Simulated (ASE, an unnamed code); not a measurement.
## CdH8C4O6 (P2_1/c) (152 atoms) in motion

How do the atoms of CdH8C4O6 (P2_1/c) (152 atoms) move, and what local order do they keep?

Program: the unnamed code. Level of theory: Kohn-Sham DFT, revPBE+D3(BJ), PAW (set soft_2), plane waves. Results are calculated unless marked as measured.

## Step 1: The structure

The cell holds 152 atoms: 8 Cd, 64 H, 32 C and 48 O. Its edges and angles: a = 15.426 Å, b = 12.231 Å, c = 8.056 Å, α = 90.0°, β = 94.7°, γ = 90.0°. It derives from CdH8C4O6 (P2_1/c), repeated 2×1×1. CdH8C4O6, space group P2_1/c, structure from the Crystallography Open Database, 2 x 1 x 1 conventional cells; every coordinate displaced by a Gaussian of 0.01 Å; bonds to H set to neutron lengths (C-H 1.089, N-H 1.015, O-H 0.983, B-H 1.19 Å) where the listed ones are shorter.

Before any run, some limits are plain. Only the Γ point is sampled, in a cell whose shortest periodic width is 8 Å.

## Step 2: Single point at the start

A single point comes first, to see the forces before anything moves.

Contents of input.yaml:

```yaml
crystal:
  lattice:
    - [15.426, 0.0, 0.0]
    - [0.0, 12.231, 0.0]
    - [-0.6615, 0.0, 8.0288]
  atoms:
    - { symbol: Cd, position: [0.08813, 0.58804, 0.08137] }
    - { symbol: Cd, position: [0.41181, 0.0875, 0.41689] }
    - { symbol: Cd, position: [0.41215, 0.41221, 0.91874] }
    - { symbol: Cd, position: [0.08999, 0.91329, 0.58267] }
    [... 142 atom lines left out ...]
    - { symbol: O, position: [0.96372, 0.45809, 0.66147] }
    - { symbol: O, position: [0.53508, 0.95774, 0.83897] }
    - { symbol: O, position: [0.62874, 0.59037, 0.81404] }
    - { symbol: O, position: [0.87081, 0.09108, 0.6879] }
    - { symbol: O, position: [0.87087, 0.40878, 0.18589] }
    - { symbol: O, position: [0.63007, 0.90957, 0.31445] }
kpoints:
  mp_grid: { grid: [1, 1, 1] }
hamiltonian:
  xc: revpbe
  dispersion: d3bj
scf:
  occupations: { method: gaussian, width: 0.025 }
output:
  forces: true
  stress: true
```

On the command line:

```
> dft run input.yaml --threads 4 --pin off --max-ram 8192MiB --backend cpu --events-out ev --progress --plain --runs-dir out
```

It took 11 s on 4 threads of Intel Xeon 6975P-C (Granite Rapids), shared host; peak memory 2.3 GiB.

Read from the output:

```yaml
free_energy: -102488.3617 eV
free_energy_per_atom: -674.2655 eV/atom
scf_cycles: 10
pressure: 5.412 GPa
r_m_s_force_component: 0.7294 eV/Å
longest_force: 4.387 eV/Å
fermi_energy: 3.839 eV
```

The r.m.s. force component of 0.73 eV/Å and the pressure of 5.4 GPa set the starting point.

Length of the force by element:

```tsv
element	coordination	atoms	mean length of the force (eV/Å)	spread	least	most
C	all	32	1.43	0.579	0.509	3.42
Cd	all	8	0.265	0.138	0.0271	0.481
H	all	64	0.665	0.290	0.119	1.77
O	all	48	1.42	0.857	0.274	4.39
```

## Step 3: Dynamics started at 900 K

Without a thermostat the total energy must stay constant, which tests forces and time step. The time step is 0.5 fs, short enough for the stretching of bonds to hydrogen.

input.yaml: that of step 2 with these lines changed.

```diff
@@ -17 +17,8 @@
   stress: true
+md:
+  timestep: 0.5
+  n_steps: 212
+  ensemble: nve
+  temperature: 900
+  initial_velocities: maxwell_boltzmann
+  seed: 7139
```

It took 27 min on 4 threads; peak memory 2.5 GiB.

The program notes that the SCF threshold is loose for the stress and it switched symmetry off.

Rows from the run:

```tsv
time (fs)	T (K)	potential (meV/atom)	conserved (meV/atom)
0.0	900	0.0	0.00
7.0	534	47.3	0.28
14.0	553	44.8	0.20
21.0	552	44.9	0.19
28.5	567	43.0	0.21
35.5	514	49.7	0.23
42.5	476	54.7	0.21
49.5	474	54.9	0.20
56.5	525	48.3	0.14
63.5	474	54.9	0.25
70.5	473	55.0	0.19
77.5	475	54.7	0.16
85.0	490	52.9	0.22
92.0	504	51.0	0.19
99.0	453	57.6	0.22
106.0	512	50.0	0.19
```

Mean square displacement from the first frame to the last: Cd 0.064 Å², H 0.46 Å², C 0.17 Å², O 0.21 Å².

Mean square displacement against time lag:

```tsv
time lag (fs)	C (Å²)	Cd (Å²)	H (Å²)	O (Å²)
0.5	3.4e-5	3.2e-6	2.9e-4	2.1e-5
2.5	8.2e-4	8.0e-5	0.00678	5.2e-4
4.5	0.00255	2.5e-4	0.0192	0.00163
7.0	0.00568	5.9e-4	0.0374	0.00376
9.0	0.00863	9.6e-4	0.0523	0.00595
11.0	0.0117	0.00140	0.0677	0.00851
13.5	0.0153	0.00206	0.0865	0.0121
15.5	0.0179	0.00267	0.0984	0.0153
18.0	0.0206	0.00351	0.108	0.0195
20.0	0.0225	0.00427	0.113	0.0230
22.0	0.0244	0.00511	0.120	0.0268
24.5	0.0269	0.00625	0.130	0.0318
26.5	0.0291	0.00725	0.139	0.0359
28.5	0.0316	0.00831	0.147	0.0401
31.0	0.0349	0.00972	0.157	0.0456
33.0	0.0377	0.0109	0.164	0.0501
35.5	0.0413	0.0125	0.172	0.0558
37.5	0.0443	0.0138	0.176	0.0603
39.5	0.0472	0.0151	0.180	0.0649
42.0	0.0509	0.0169	0.182	0.0707
44.0	0.0540	0.0184	0.185	0.0754
46.0	0.0571	0.0199	0.189	0.0801
48.5	0.0611	0.0219	0.196	0.0860
50.5	0.0643	0.0235	0.203	0.0907
53.0	0.0684	0.0256	0.211	0.0967
```

The drift taken off is the plain mean over atoms, not the centre of mass, so with hydrogen in the cell the heavy atoms' values at short lags are too large.

Over the second half of 106 fs the temperature averages 485 K with swings of 25 K r.m.s. The conserved energy stays within 0.29 meV/atom. From first frame to last H has the largest mean square displacement, 0.46 Å² at the end; the farthest move is 1.40 Å. The mean temperature of 485 K lies well off the 900 K of the input: without a thermostat, part of the starting kinetic energy flows into potential energy (about half from a start near a minimum). The run spans 0.11 ps, too short for its means to be equilibrium values.

## Step 4: Structure statistics late in the run

The g(r) is a mean over the second half.

Density 2.32 g/cm³, 9.966 Å³ an atom.

Mean of 15 frames. Pair distribution functions g(r), in bins of 0.2 Å:

```tsv
r (Å)	total	H-H	H-O	H-C	H-Cd	O-O	O-C
0.90	1.16	0.00	4.34	0.00	0.00	0.00	0.00
1.10	1.92	0.00	2.08	7.68	0.00	0.00	0.02
1.30	1.03	0.03	0.00	0.09	0.00	0.00	7.63
1.50	0.81	1.44	0.20	0.00	0.00	0.00	0.03
1.70	0.49	1.62	0.63	0.00	0.00	0.00	0.00
1.90	0.24	0.51	0.42	0.19	0.00	0.00	0.00
2.10	0.72	0.45	0.31	2.71	0.00	0.48	0.00
2.30	0.95	1.02	0.40	1.30	0.00	1.21	0.86
2.50	1.11	1.34	1.14	0.55	0.16	0.22	1.31
2.70	1.08	1.22	1.26	1.19	0.97	1.00	0.29
2.90	1.11	1.08	1.43	1.25	1.81	1.26	0.33
3.10	0.89	1.10	1.31	0.72	1.44	1.09	0.31
3.30	0.89	0.85	1.25	0.71	0.82	1.31	0.72
3.50	0.92	0.74	0.91	0.81	1.13	1.50	1.09
3.70	1.02	0.82	1.07	0.94	1.19	1.10	1.44
3.90	1.06	0.83	1.12	1.15	1.03	0.82	1.21
4.10	1.06	0.90	0.96	1.39	1.04	0.77	1.38
4.30	1.02	0.81	0.78	1.34	0.74	0.75	1.46
4.50	1.02	0.86	0.83	1.10	1.30	1.05	1.44
4.70	1.02	0.84	1.00	0.91	2.19	1.15	1.18
4.90	1.04	0.88	1.03	0.86	1.60	1.23	1.14
5.10	1.04	1.00	1.02	0.89	1.39	1.35	0.98
5.30	1.02	1.15	1.02	0.83	1.56	0.91	0.99
5.50	1.02	1.14	1.03	0.88	1.17	1.03	0.97
5.70	0.95	1.02	0.98	0.87	0.88	0.83	1.00
5.90	0.94	1.00	1.07	0.85	0.78	0.85	0.93
6.10	0.96	1.01	1.10	0.87	0.78	0.82	0.99
6.30	0.97	1.11	1.12	0.82	0.81	0.79	0.89
```

## Step 5: Single point at the last frame

The last frame is solved once more, with the analyses that the dynamics left out.

Contents of input.yaml:

```yaml
crystal:
  lattice:
    - [15.426, 0.0, 0.0]
    - [0.0, 12.231, 0.0]
    - [-0.6615, 0.0, 8.0288]
  atoms:
    - { symbol: Cd, position: [0.09617, 0.59174, 0.05656] }
    - { symbol: Cd, position: [0.40373, 0.0986, 0.42454] }
    - { symbol: Cd, position: [0.39256, 0.41029, 0.92334] }
    - { symbol: Cd, position: [0.09462, 0.89133, 0.60937] }
    [... 142 atom lines left out ...]
    - { symbol: O, position: [0.95, 0.45489, 0.63714] }
    - { symbol: O, position: [0.55417, 0.91934, 0.8903] }
    - { symbol: O, position: [0.6287, 0.6057, 0.79795] }
    - { symbol: O, position: [0.88212, 0.09159, 0.7589] }
    - { symbol: O, position: [0.88472, 0.40534, 0.21705] }
    - { symbol: O, position: [0.61636, 0.93183, 0.30267] }
kpoints:
  mp_grid: { grid: [1, 1, 1] }
hamiltonian:
  xc: revpbe
  dispersion: d3bj
scf:
  occupations: { method: gaussian, width: 0.025 }
output:
  forces: true
  stress: true
  populations: true
  dos:
    method: { smearing: { sigma: 0.08 } }
    de: 0.1
    projected: { site_lists: { C: [C], Cd: [Cd], H: [H], O: [O] } }
  eigenvalues: true
  write_density: true
  write_potential: true
  volumetric_format: npy
```

Run time: 25 s. Hardware: 4 threads; peak memory 2.4 GiB; 91 s of CPU time.

Read from the output:

```
free energy                                      : -102480.7632 eV
free energy per atom                             : -674.2155 eV/atom
SCF cycles                                       : 10
pressure                                         : 0.8521 GPa
r.m.s. force component                           : 1.068 eV/Å
longest force                                    : 4.841 eV/Å
Fermi energy                                     : 3.741 eV
gap (highest filled to lowest empty level) : 3.335 eV
spilling of the projection                       : 0.009773
```

Length of the force by element:

```tsv
element	coordination	atoms	mean length of the force (eV/Å)	spread	least	most
C	all	32	2.46	0.874	1.05	4.84
Cd	all	8	1.29	0.382	0.780	1.98
H	all	64	1.09	0.632	0.222	3.64
O	all	48	1.73	0.949	0.174	4.75
```

Löwdin charges by element (they lack the spilled electrons, 0.041 e an atom on average):

```tsv
element	coordination	atoms	mean charge (e)	spread	least	most
C	all	32	0.128	0.442	-0.339	0.589
Cd	all	8	1.47	0.0067	1.46	1.48
H	all	64	0.303	0.095	0.172	0.434
O	all	48	-0.604	0.0961	-0.741	-0.450
```

Density of states as counts of states in windows of 1 eV (from the Fermi level), total and the larger projections:

```tsv
from (eV)	to (eV)	total	O p	C p	Cd d	H s
-10	-9	42.7	17.7	5.8	6.6	6.0
-9	-8	87.8	17.7	9.9	51.3	4.6
-8	-7	56.9	20.9	16.2	11.4	3.3
-7	-6	49.8	25.1	12.1	5.3	2.5
-6	-5	42.0	22.4	10.6	1.5	4.3
-5	-4	39.8	21.4	10.1	0.5	5.4
-4	-3	58.3	49.0	4.7	0.8	1.8
-3	-2	50.4	44.3	3.0	1.0	0.7
-2	-1	4.3	3.8	0.3	0.0	0.0
-1	1	0.0	0.0	0.0	0.0	0.0
1	2	3.2	0.7	0.7	0.0	0.4
2	3	24.0	6.2	7.0	0.0	2.3
3	4	20.6	6.4	8.2	0.0	1.8
4	5	14.1	1.3	1.5	0.0	5.0
```

The curve was stored every 0.100 eV, coarse against its broadening of 0.08 eV, so these counts are rough.

Between -26 and -10 eV lie 144 more states.

The stored curve holds about 576 of the 640 electrons; the rest, give or take the few that broadening carries across the Fermi level, lie in deeper levels below its range.

The levels nearest the highest filled one (over half full), pooled over k-points and spins:

```tsv
level less the highest filled one (eV)	occupation
-0.604	2
-0.550	2
-0.530	2
-0.428	2
-0.217	2
0	2
3.33	0
3.61	0
3.77	0
3.85	0
3.94	0
4.07	0
```

Mean Löwdin charges: C +0.13, Cd +1.47, H +0.30, O -0.60 e (they miss 0.98 % of the electrons, so they add up to more than the cell's charge).

## Step 6: What came out

| Quantity | Value |
| --- | --- |
| mean temperature, second half | 485 K |
| temperature swing, second half | 25.02 K |
| mean pressure, second half | 0.7896 GPa |
| slope of the conserved energy against time, by least squares | 0.0221 meV/atom/ps |
| free energy per atom | -674.2155 eV/atom |
| density | 2.32 g/cm³ |
| pressure | 0.8521 GPa |
| r.m.s. force component | 1.068 eV/Å |
| gap (highest filled to lowest empty level) | 3.335 eV |
| wall time of the 3 DFT runs | 28 min |

What this shows: Over the second half of 106 fs the temperature averages 485 K with swings of 25 K r.m.s. The conserved energy stays within 0.29 meV/atom. The mean temperature of 485 K lies well off the 900 K of the input: without a thermostat, part of the starting kinetic energy flows into potential energy (about half from a start near a minimum). The run spans 0.11 ps, too short for its means to be equilibrium values. The highest filled and lowest empty levels differ by 3.33 eV at Γ alone; the mesh holds the band edges only if they fold onto it, so the gap at this level can be narrower or closed, while semilocal functionals tend to narrow gaps against experiment.

Caveats: The pressure of a single frame lacks the kinetic term, about 0.67 GPa here.

[Logs are printed without paths, hosts, clocks, repeated set-up lines and the standing remarks that a program may print on its own settings, such as how far it seeks lower states.]

[Hosts, paths, dates, database ids (printed as entryN), source tags and the programs' standing remarks are cut or masked in the printed files.]
